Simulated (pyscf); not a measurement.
# AlH₂•, doublet

Gas-phase minimum from PySCF at ωB97X-D3(BJ)/def2-SVP, one conformer. 

```
Al
H 1 1.6026
H 1 1.6026 2 118.21
```
Charge 0, spin multiplicity 2.

Properties at ωB97X-D3(BJ)/def2-SVP:

- Harmonic wavenumbers, unscaled: 778, 1864, 1894 cm⁻¹
- Zero-point energy: 6.5 kcal/mol
- Rotational symmetry number: 2
- Entropy of this conformer at 298 K and 1 atm, rigid rotor and harmonic oscillator, modes under 100 cm⁻¹ raised to 100: 213.5 J/(mol K)
- Dipole moment: 0.55 D
- Spin expectation value S2: 0.751

Single-point totals, which compare only within one level (frozen core for MP2 and CC):

```
level                   total energy (hartree)
----------------------  ----------------------
ωB97X-D3(BJ)/def2-TZVP              -243.58576
PBE/def2-TZVP                       -243.41970
r²SCAN/def2-TZVP                    -243.53333
B3LYP-D3(BJ)/def2-TZVP              -243.59319
PBE0-D3(BJ)/def2-TZVP               -243.44586
M06-2X/def2-TZVP                    -243.53633
ωB97M-D3(BJ)/def2-TZVP              -243.59827
UHF/def2-TZVPP                      -243.03318
MP2/def2-TZVPP                      -243.10100
CCSD/def2-TZVPP                     -243.11991
CCSD(T)/def2-TZVPP                  -243.12142
```

The CCSD(T) − MP2 part came from the unnamed code, without density fitting, on the same reference.
